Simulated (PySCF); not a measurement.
Gas-phase reaction: 2 BF3.NH3 + B2H6 → 2 BF3 + 2 H2BNH2 + 2 H2

Computed with PySCF and rigid-rotor harmonic-oscillator thermochemistry at 1 bar. † marks an energy on the PBE0/def2-TZVP geometry and frequencies; other levels use their own. MP2 and CCSD(T) freeze the core. All species are closed-shell singlets. Adducts (BF3.NH3) have no counterpoise correction, and HF, PBE, BLYP, B3LYP and PBE0 lack dispersion. BF3.NH3, H2BNH2: computed as isolated molecules; such fragments, hydroxides, amides, oligomers or adducts are transient or little studied in the gas. MP2 isn't extrapolated to the basis-set limit. CCSD(T) isn't extrapolated to the basis-set limit.

```json
[
 {"level": "CCSD(T)/def2-TZVPP†", "ΔH°(298 K), kJ": "54"},
 {"level": "MP2/def2-SVP†", "ΔH°(298 K), kJ": "[?]"},
 {"level": "PBE/def2-SVP", "ΔH°(298 K), kJ": "74"},
 {"level": "PBE0/def2-QZVP†", "ΔH°(298 K), kJ": "[?]"},
 {"level": "PBE0/def2-TZVP", "ΔH°(298 K), kJ": "72"},
 {"level": "LDA/def2-TZVP†", "ΔH°(298 K), kJ": "[?]"}
]
```

Task: Complete the blanks.

Result: 
- MP2/def2-SVP†, ΔH°(298 K), kJ: 50
- PBE0/def2-QZVP†, ΔH°(298 K), kJ: 72
- LDA/def2-TZVP†, ΔH°(298 K), kJ: 164
